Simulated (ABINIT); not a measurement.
# Converging GW for SiO2 (Ama2) in ABINIT, part 2 of 2

What does each rung of G0W0 on SiO2 (Ama2) cost, and what does it buy?

ABINIT 10.8.3; LDA and many-body steps on it, plane waves. Known limits of the many-body steps: not at the basis limit; coarse k mesh.

So far. Step 3 (Screening, 1×2×2 mesh, 131 bands, screening to 68.6 eV): Local fields lower ε∞ by 7 %. On a Γ-centred mesh this coarse the value itself is usually too large, while a short band sum pulls it down. Step 4 (131 bands, 68.6 eV): The gap on the mesh goes from 5.63 eV to 8.62 eV, a correction of +2.99 eV.

## Step 6: 184 bands, 90.6 eV

This step: G0W0 on LDA, plane waves, norm-conserving pseudopotentials.

run.abi

```
acell 3*1.0 Angstrom
rprim 
  8.277060030000 0.000000000000 0.000000000000
  0.000000000000 4.404337970000 2.481015402100
  0.000000000000 -4.404337970000 2.481015402100
ntypat 2
znucl 14 8
natom 12
typat 1 1 1 1 2 2 2 2 2 2 2 2
xred 
  0.937329060000 0.668673480000 0.340236570000
  0.437329060000 0.340236570000 0.668673480000
  0.562670940000 0.668673480000 0.340236570000
  0.062670940000 0.340236570000 0.668673480000
  0.000000000000 0.603416780000 0.603416780000
  0.543319730000 0.031927880000 0.465325530000
  0.250000000000 0.261231990000 0.573612520000
  0.456680270000 0.465325530000 0.031927880000
  0.750000000000 0.573612520000 0.261231990000
  0.043319730000 0.465325530000 0.031927880000
  0.500000000000 0.603416780000 0.603416780000
  0.956680270000 0.031927880000 0.465325530000
pp_dirpath "pseudos"
pseudos "Si.upf, O.upf"
ecut 36
ngkpt 1 2 2
nshiftk 1
shiftk 0 0 0
kptopt 1
chksymbreak 0
istwfk *1
occopt 1
irdwfk 1
optdriver 4
nband 184
gwcalctyp 0
ecutsigx 36
symsigma 1
nkptgw 3
kptgw 
  0.0000000000 0.0000000000 0.0000000000
  0.0000000000 0.5000000000 0.0000000000
  0.0000000000 0.5000000000 0.5000000000
bdgw 
  31 34
  31 34
  31 34
ecuteps 3.33
irdscr 1
ppmodel 1
indata_prefix "in"
outdata_prefix "out"
tmpdata_prefix "tmp"
```

The run is started by

```sh
$ OMP_NUM_THREADS=1 mpirun -n 8 abinit run.abi > log
```

Numbers of over 12 decimals in the logs are rounded to 6 here.

The program printed:

```text
.Version 10.8.3 of ABINIT. v10.8.2 released Aug 2026.

 Symmetries : space group Am a 2 (# 40); Bravais oC (1-face-center ortho.)
[... echo of the input left out ...]
== DATASET  1 ==================================================================
-   mpi_nproc: 8, omp_nthreads: 1 (-1 if OMP is not activated)

--- !DatasetInfo
iteration_state: {dtset: 1, }
dimensions: {natom: 12, nkpt: 3, mband: 184, nsppol: 1, nspinor: 1, nspden: 1, mpw: 12602, }
cutoff_energies: {ecut:  36.0, pawecutdg:  -1.0, }
electrons: {nelect:   6.40000000E+01, charge:   0.00000000E+00, occopt:   1.00000000E+00, tsmear:   1.00000000E-02, }

 SIGMA: Calculation of the GW corrections

 Based on a program developped by R.W. Godby, V. Olevano, G. Onida, and L. Reining.
 Incorporated in ABINIT by V. Olevano, G.-M. Rignanese, and M. Torrent.
.Using double precision arithmetic ; gwpc =  8

[... cell and pseudopotentials left out ...]
--------------------------------------------------------------------------------

 ==== K-mesh for the wavefunctions ====
 Number of points in the irreducible wedge :     3
[... list of points left out ...]
 Together with  4 symmetry operations and time-reversal symmetry
 yields     4 points in the full Brillouin Zone.

 ==== Q-mesh for screening function ====
 Number of points in the irreducible wedge :     3
[... list of points left out ...]
 Together with  4 symmetry operations and time-reversal symmetry
 yields     4 points in the full Brillouin Zone.

 vcoul_init : cutoff-mode = AUXILIARY_FUNCTION
 q-points for optical limit:   1
     1)      0.000010    0.000020    0.000030
 setmesh: FFT mesh size selected  =    90x   45x   45
          total number of points  =       182250

 Number of electrons calculated from density =   64.0000; Expected =   64.0000
[...]
Perturbative Calculation

--- !SelfEnergy_ee
iteration_state: {dtset: 1, }
kpoint     : [   0.000,    0.000,    0.000, ]
spin       : 1
KS_gap     :    5.628
QP_gap     :    8.602
Delta_QP_KS:    2.974
data: !SigmaeeData |
     Band     E0 <VxcDFT>   SigX SigC(E0)      Z dSigC/dE  Sig(E)    E-E0       E
       31  -1.340 -19.454 -25.259   4.066   0.820  -0.220 -20.880  -1.426  -2.766
       32  -1.233 -19.687 -25.482   4.073   0.820  -0.219 -21.100  -1.413  -2.646
       33   4.396  -9.591  -5.100  -2.720   0.881  -0.135  -8.030   1.561   5.957
[...]
--- !SelfEnergy_ee
iteration_state: {dtset: 1, }
kpoint     : [   0.000,    0.500,    0.000, ]
spin       : 1
KS_gap     :    8.011
QP_gap     :   11.385
Delta_QP_KS:    3.374
data: !SigmaeeData |
     Band     E0 <VxcDFT>   SigX SigC(E0)      Z dSigC/dE  Sig(E)    E-E0       E
[...]
--- !SelfEnergy_ee
iteration_state: {dtset: 1, }
kpoint     : [   0.000,    0.500,    0.500, ]
spin       : 1
KS_gap     :    7.984
QP_gap     :   11.381
Delta_QP_KS:    3.396
data: !SigmaeeData |
     Band     E0 <VxcDFT>   SigX SigC(E0)      Z dSigC/dE  Sig(E)    E-E0       E
[...]
33   6.676 -11.692  -6.486  -2.916   0.868  -0.153  -9.705   1.987   8.664
       34   7.010  -9.621  -5.221  -2.457   0.878  -0.138  -7.915   1.707   8.717

 New Fermi energy :        8.097942E-02 Ha ,    2.203562E+00 eV

 === QP Band Gaps ===
  >>>> For spin  1
   Minimum direct gap =   8.6024 [eV], located at k-point      :   0.0000  0.0000  0.0000
   Fundamental gap    =   8.6024 [eV], Top of valence bands at :   0.0000  0.0000  0.0000
                                       Bottom of conduction at :   0.0000  0.0000  0.0000

== END DATASET(S) ==============================================================
================================================================================

 -outvars: echo values of variables after computation  --------
           etotal      0.0000000000E+00
            nband         184
             nkpt           3
          spgroup          40
 [... the other variables as echoed above ...]

 Calculation completed.
```

Wall time 8.5 s (8 MPI ranks of Arm Neoverse V2, shared host); peak memory 1.6 GiB.

Numbers from this step:

| Quantity | Value |
| --- | --- |
| G0W0 gap on the points computed | 8.603 eV |
| starting gap on the mesh | 5.628 eV |
| k of the valence top | 0, 0, 0 |
| k of the conduction bottom | 0, 0, 0 |
| Z at the valence top | 0.82 |
| Z at the conduction bottom | 0.881 |
| least direct G0W0 gap on the computed points | 8.603 eV |

Against G0W0 in ABINIT (1×2×2 mesh, 131 bands, screening to 68.6 eV, Godby-Needs plasmon pole), the gap moves by −0.020 eV.

## Step 7: Screening, 1×2×2 mesh, 266 bands, screening to 120.8 eV

This step: RPA screening on LDA, plane waves, norm-conserving pseudopotentials.

run.abi: that of step 6 with these lines changed.

```diff
@@ -33,19 +33,8 @@
 irdwfk 1
-optdriver 4
-nband 184
-gwcalctyp 0
-ecutsigx 36
-symsigma 1
-nkptgw 3
-kptgw 
-  0.0000000000 0.0000000000 0.0000000000
-  0.0000000000 0.5000000000 0.0000000000
-  0.0000000000 0.5000000000 0.5000000000
-bdgw 
-  31 34
-  31 34
-  31 34
-ecuteps 3.33
-irdscr 1
-ppmodel 1
+optdriver 3
+nband 266
+ecuteps 4.44
+inclvkb 2
+awtr 1
+symchi 1
 indata_prefix "in"
```

The program printed:

```text
.Version 10.8.3 of ABINIT. v10.8.2 released Aug 2026.

 Symmetries : space group Am a 2 (# 40); Bravais oC (1-face-center ortho.)
[... echo of the input left out ...]
== DATASET  1 ==================================================================
-   mpi_nproc: 8, omp_nthreads: 1 (-1 if OMP is not activated)

--- !DatasetInfo
iteration_state: {dtset: 1, }
dimensions: {natom: 12, nkpt: 3, mband: 266, nsppol: 1, nspinor: 1, nspden: 1, mpw: 12602, }
cutoff_energies: {ecut:  36.0, pawecutdg:  -1.0, }
[...]
--------------------------------------------------------------------------------
[... chi0 elements left out ...]
 For q-point:  0.000010 0.000020 0.000030
  dielectric constant =   2.1405
  dielectric constant without local fields =   2.3460

  Average fulfillment of the sum rule on Im[epsilon] for q-point    1 :     65.62  [%]
[... wings left out ...]
  q-point number  2        q = ( 0.000000, 0.500000, 0.000000) [r.l.u.]
--------------------------------------------------------------------------------
[... chi0 elements left out ...]
  Average fulfillment of the sum rule on Im[epsilon] for q-point    2 :     67.75  [%]

 [... 1 further q-points ...]
```

It took 70 s on 8 MPI ranks; peak memory 3.4 GiB.

This step gave:

```yaml
eps_infinity_with_local_fields_on_this_mesh_along_the_program_s_q_direction: 2.140
the_same_without_local_fields: 2.346
plasma_frequency: 22.09 eV
plane_waves_in_the_screening_matrix: 549
```

## Step 8: 266 bands, 120.8 eV

This step: G0W0 on LDA, plane waves, norm-conserving pseudopotentials.

run.abi: that of step 7 with these lines changed.

```diff
@@ -33,8 +33,19 @@
 irdwfk 1
-optdriver 3
+optdriver 4
 nband 266
+gwcalctyp 0
+ecutsigx 36
+symsigma 1
+nkptgw 3
+kptgw 
+  0.0000000000 0.0000000000 0.0000000000
+  0.0000000000 0.5000000000 0.0000000000
+  0.0000000000 0.5000000000 0.5000000000
+bdgw 
+  31 34
+  31 34
+  31 34
 ecuteps 4.44
-inclvkb 2
-awtr 1
-symchi 1
+irdscr 1
+ppmodel 1
 indata_prefix "in"
```

The program printed:

```text
.Version 10.8.3 of ABINIT. v10.8.2 released Aug 2026.

 Symmetries : space group Am a 2 (# 40); Bravais oC (1-face-center ortho.)
[... echo of the input left out ...]
== DATASET  1 ==================================================================
-   mpi_nproc: 8, omp_nthreads: 1 (-1 if OMP is not activated)

--- !DatasetInfo
iteration_state: {dtset: 1, }
dimensions: {natom: 12, nkpt: 3, mband: 266, nsppol: 1, nspinor: 1, nspden: 1, mpw: 12602, }
cutoff_energies: {ecut:  36.0, pawecutdg:  -1.0, }
[...]
Minimum direct gap =   8.6528 [eV], located at k-point      :   0.0000  0.0000  0.0000
   Fundamental gap    =   8.6528 [eV], Top of valence bands at :   0.0000  0.0000  0.0000
                                       Bottom of conduction at :   0.0000  0.0000  0.0000

== END DATASET(S) ==============================================================
================================================================================

 -outvars: echo values of variables after computation  --------
           etotal      0.0000000000E+00
            nband         266
             nkpt           3
          spgroup          40
 [... the other variables as echoed above ...]

 Calculation completed.
```

Run time: 19 s. Hardware: 8 MPI ranks; peak memory 2.1 GiB.

Numbers from this step:

| Quantity | Value |
| --- | --- |
| G0W0 gap on the points computed | 8.652 eV |
| starting gap on the mesh | 5.628 eV |
| k of the valence top | 0, 0, 0 |
| k of the conduction bottom | 0, 0, 0 |
| least direct G0W0 gap on the computed points | 8.652 eV |

Against G0W0 in ABINIT (1×2×2 mesh, 184 bands, screening to 90.6 eV, Godby-Needs plasmon pole), the gap moves by +0.049 eV.

## Step 9: Screening, 1×2×2 mesh, 379 bands, screening to 157 eV

This step: RPA screening on LDA, plane waves, norm-conserving pseudopotentials.

run.abi: that of step 8 with these lines changed.

```diff
@@ -33,19 +33,8 @@
 irdwfk 1
-optdriver 4
-nband 266
-gwcalctyp 0
-ecutsigx 36
-symsigma 1
-nkptgw 3
-kptgw 
-  0.0000000000 0.0000000000 0.0000000000
-  0.0000000000 0.5000000000 0.0000000000
-  0.0000000000 0.5000000000 0.5000000000
-bdgw 
-  31 34
-  31 34
-  31 34
-ecuteps 4.44
-irdscr 1
-ppmodel 1
+optdriver 3
+nband 379
+ecuteps 5.77
+inclvkb 2
+awtr 1
+symchi 1
 indata_prefix "in"
```

The program printed:

```text
.Version 10.8.3 of ABINIT. v10.8.2 released Aug 2026.

 Symmetries : space group Am a 2 (# 40); Bravais oC (1-face-center ortho.)
[... echo of the input left out ...]
== DATASET  1 ==================================================================
-   mpi_nproc: 8, omp_nthreads: 1 (-1 if OMP is not activated)

--- !DatasetInfo
iteration_state: {dtset: 1, }
dimensions: {natom: 12, nkpt: 3, mband: 379, nsppol: 1, nspinor: 1, nspden: 1, mpw: 12602, }
cutoff_energies: {ecut:  36.0, pawecutdg:  -1.0, }
[...]
--------------------------------------------------------------------------------
[... chi0 elements left out ...]
 For q-point:  0.000010 0.000020 0.000030
  dielectric constant =   2.1369
  dielectric constant without local fields =   2.3506

  Average fulfillment of the sum rule on Im[epsilon] for q-point    1 :     74.16  [%]
[... wings left out ...]
  q-point number  2        q = ( 0.000000, 0.500000, 0.000000) [r.l.u.]
--------------------------------------------------------------------------------
[... chi0 elements left out ...]
  Average fulfillment of the sum rule on Im[epsilon] for q-point    2 :     75.84  [%]

 [... 1 further q-points ...]
```

Elapsed: 1.7 min, on 8 MPI ranks; peak memory 4 GiB.

This step gave:

```yaml
eps_infinity_with_local_fields_on_this_mesh_along_the_program_s_q_direction: 2.137
the_same_without_local_fields: 2.351
plasma_frequency: 22.09 eV
plane_waves_in_the_screening_matrix: 793
```

## Step 10: 379 bands, 157 eV

This step: G0W0 on LDA, plane waves, norm-conserving pseudopotentials.

run.abi: that of step 9 with these lines changed.

```diff
@@ -33,8 +33,19 @@
 irdwfk 1
-optdriver 3
+optdriver 4
 nband 379
+gwcalctyp 0
+ecutsigx 36
+symsigma 1
+nkptgw 3
+kptgw 
+  0.0000000000 0.0000000000 0.0000000000
+  0.0000000000 0.5000000000 0.0000000000
+  0.0000000000 0.5000000000 0.5000000000
+bdgw 
+  31 34
+  31 34
+  31 34
 ecuteps 5.77
-inclvkb 2
-awtr 1
-symchi 1
+irdscr 1
+ppmodel 1
 indata_prefix "in"
```

The program printed:

```text
.Version 10.8.3 of ABINIT. v10.8.2 released Aug 2026.

 Symmetries : space group Am a 2 (# 40); Bravais oC (1-face-center ortho.)
[... echo of the input left out ...]
== DATASET  1 ==================================================================
-   mpi_nproc: 8, omp_nthreads: 1 (-1 if OMP is not activated)

--- !DatasetInfo
iteration_state: {dtset: 1, }
dimensions: {natom: 12, nkpt: 3, mband: 379, nsppol: 1, nspinor: 1, nspden: 1, mpw: 12602, }
cutoff_energies: {ecut:  36.0, pawecutdg:  -1.0, }
[...]
Minimum direct gap =   8.7333 [eV], located at k-point      :   0.0000  0.0000  0.0000
   Fundamental gap    =   8.7333 [eV], Top of valence bands at :   0.0000  0.0000  0.0000
                                       Bottom of conduction at :   0.0000  0.0000  0.0000

== END DATASET(S) ==============================================================
================================================================================

 -outvars: echo values of variables after computation  --------
           etotal      0.0000000000E+00
            nband         379
             nkpt           3
          spgroup          40
 [... the other variables as echoed above ...]

 Calculation completed.
```

It took 50 s on 8 MPI ranks; peak memory 3.1 GiB; 6.7 min of CPU time.

This step gave:

```
G0W0 gap on the points computed              : 8.734 eV
starting gap on the mesh                     : 5.628 eV
k of the valence top                         : 0, 0, 0
k of the conduction bottom                   : 0, 0, 0
least direct G0W0 gap on the computed points : 8.734 eV
```

Against G0W0 in ABINIT (1×2×2 mesh, 266 bands, screening to 120.8 eV, Godby-Needs plasmon pole), the gap moves by +0.082 eV.

## Step 11: Screening, 1×2×2 mesh, 536 bands, screening to 201.4 eV

This step: RPA screening on LDA, plane waves, norm-conserving pseudopotentials.

run.abi: that of step 10 with these lines changed.

```diff
@@ -33,19 +33,8 @@
 irdwfk 1
-optdriver 4
-nband 379
-gwcalctyp 0
-ecutsigx 36
-symsigma 1
-nkptgw 3
-kptgw 
-  0.0000000000 0.0000000000 0.0000000000
-  0.0000000000 0.5000000000 0.0000000000
-  0.0000000000 0.5000000000 0.5000000000
-bdgw 
-  31 34
-  31 34
-  31 34
-ecuteps 5.77
-irdscr 1
-ppmodel 1
+optdriver 3
+nband 536
+ecuteps 7.4
+inclvkb 2
+awtr 1
+symchi 1
 indata_prefix "in"
```

The program printed:

```text
.Version 10.8.3 of ABINIT. v10.8.2 released Aug 2026.

 Symmetries : space group Am a 2 (# 40); Bravais oC (1-face-center ortho.)
[... echo of the input left out ...]
== DATASET  1 ==================================================================
-   mpi_nproc: 8, omp_nthreads: 1 (-1 if OMP is not activated)

--- !DatasetInfo
iteration_state: {dtset: 1, }
dimensions: {natom: 12, nkpt: 3, mband: 536, nsppol: 1, nspinor: 1, nspden: 1, mpw: 12602, }
cutoff_energies: {ecut:  36.0, pawecutdg:  -1.0, }
[...]
--------------------------------------------------------------------------------
[... chi0 elements left out ...]
 For q-point:  0.000010 0.000020 0.000030
  dielectric constant =   2.1342
  dielectric constant without local fields =   2.3524

  Average fulfillment of the sum rule on Im[epsilon] for q-point    1 :     80.94  [%]
[... wings left out ...]
  q-point number  2        q = ( 0.000000, 0.500000, 0.000000) [r.l.u.]
--------------------------------------------------------------------------------
[... chi0 elements left out ...]
  Average fulfillment of the sum rule on Im[epsilon] for q-point    2 :     82.21  [%]

 [... 1 further q-points ...]
```

Run time: 3 min. Hardware: 8 MPI ranks; peak memory 5.5 GiB; 24 min of CPU time.

Numbers from this step:

- ε∞ with local fields, on this mesh, along the program's q direction: 2.134
- the same without local fields: 2.352
- plasma frequency: 22.09 eV
- plane waves in the screening matrix: 1141

## Step 12: 536 bands, 201.4 eV

This step: G0W0 on LDA, plane waves, norm-conserving pseudopotentials.

run.abi: that of step 11 with these lines changed.

```diff
@@ -33,8 +33,19 @@
 irdwfk 1
-optdriver 3
+optdriver 4
 nband 536
+gwcalctyp 0
+ecutsigx 36
+symsigma 1
+nkptgw 3
+kptgw 
+  0.0000000000 0.0000000000 0.0000000000
+  0.0000000000 0.5000000000 0.0000000000
+  0.0000000000 0.5000000000 0.5000000000
+bdgw 
+  31 34
+  31 34
+  31 34
 ecuteps 7.4
-inclvkb 2
-awtr 1
-symchi 1
+irdscr 1
+ppmodel 1
 indata_prefix "in"
```

The program printed:

```text
.Version 10.8.3 of ABINIT. v10.8.2 released Aug 2026.

 Symmetries : space group Am a 2 (# 40); Bravais oC (1-face-center ortho.)
[... echo of the input left out ...]
== DATASET  1 ==================================================================
-   mpi_nproc: 8, omp_nthreads: 1 (-1 if OMP is not activated)

--- !DatasetInfo
iteration_state: {dtset: 1, }
dimensions: {natom: 12, nkpt: 3, mband: 536, nsppol: 1, nspinor: 1, nspden: 1, mpw: 12602, }
cutoff_energies: {ecut:  36.0, pawecutdg:  -1.0, }
[...]
Minimum direct gap =   8.8105 [eV], located at k-point      :   0.0000  0.0000  0.0000
   Fundamental gap    =   8.8105 [eV], Top of valence bands at :   0.0000  0.0000  0.0000
                                       Bottom of conduction at :   0.0000  0.0000  0.0000

== END DATASET(S) ==============================================================
================================================================================

 -outvars: echo values of variables after computation  --------
           etotal      0.0000000000E+00
            nband         536
             nkpt           3
          spgroup          40
 [... the other variables as echoed above ...]

 Calculation completed.
```

Run time: 2.3 min. Hardware: 8 MPI ranks; peak memory 5.4 GiB.

Numbers from this step:

```
G0W0 gap on the points computed              : 8.811 eV
starting gap on the mesh                     : 5.628 eV
k of the valence top                         : 0, 0, 0
k of the conduction bottom                   : 0, 0, 0
least direct G0W0 gap on the computed points : 8.811 eV
```

Against G0W0 in ABINIT (1×2×2 mesh, 379 bands, screening to 157 eV, Godby-Needs plasmon pole), the gap moves by +0.077 eV.

## Step 13: The runs together

Times are wall times on 8 MPI ranks of Arm Neoverse V2, shared host, good to a factor of about two. A run's time includes the screening step that it read.

```
                run   mesh  bands  screening cutoff (eV)  DFT gap (eV)  gap on the mesh (eV)  direct (eV)  ε∞ used     time
 131 bands, 68.6 eV  1×2×2    131                   68.6         5.628                 8.623        8.623     2.15     33 s
 184 bands, 90.6 eV  1×2×2    184                   90.6         5.628                 8.603        8.603     2.15     51 s
266 bands, 120.8 eV  1×2×2    266                  120.8         5.628                 8.652        8.652     2.14     89 s
  379 bands, 157 eV  1×2×2    379                    157         5.628                 8.734        8.734     2.14  2.6 min
536 bands, 201.4 eV  1×2×2    536                  201.4         5.628                 8.811        8.811     2.13  5.3 min
```

## Step 14: Results

```yaml
131_bands_68p6_ev: 8.623 eV
184_bands_90p6_ev: 8.603 eV
266_bands_120p8_ev: 8.652 eV
379_bands_157_ev: 8.734 eV
536_bands_201p4_ev: 8.811 eV
known_limits: not at the basis limit; coarse k mesh
```

**Reading.** From the first rung to the last the gap moves by +0.19 eV for 9.5 times the time. The 1×2×2 mesh is coarse for this cell, which bears on the long-range parts of exchange and screening.

[Paths, hosts, dates, memory and timing lines, banners, echoed tables and standing remarks are left out of the program output.]

[Logs are printed without paths, hosts, clocks, repeated set-up lines and the standing remarks that a program may print on its own settings, such as how far it seeks lower states.]

[Runs of the session that timed out or met a known fault of the program may be left out.]

[Hosts, paths, dates, database ids (printed as entryN), source tags and the programs' standing remarks are cut or masked in the printed files.]

[G0W0 gaps are taken among the corrected bands and points alone; a level outside them can change the order at an edge.]

[Where the unnamed code stands beside ABINIT at settings called matched, ABINIT's density can come from a denser mesh and the files from another edition; pairs whose starting gaps differed by over 0.03 eV were left out, so agreement reads better than it is.]
